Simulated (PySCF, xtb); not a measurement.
WOCl2, SMILES [O]=[W]([Cl])[Cl] (connectivity only; charge and spin as stated), neutral, multiplicity 3.

Harmonic wavenumbers (cm⁻¹) from GFN2-xTB run with xtb 6.7.1 at its own minimum, in rising order: 83, 117, 121, 338, 366, 905.

Question: What does PBE-D3(BJ)/def2-SVP in PySCF 2.14.0 give at its own minimum? (An estimate is asked for; the answer gives what the named calculation found.)

Answer: 97, 105, 173, 382, 397, 1009. Paired by order, the mean absolute difference is 43 cm⁻¹ and the zero-point energies are 2.8 and 3.1 kcal/mol.
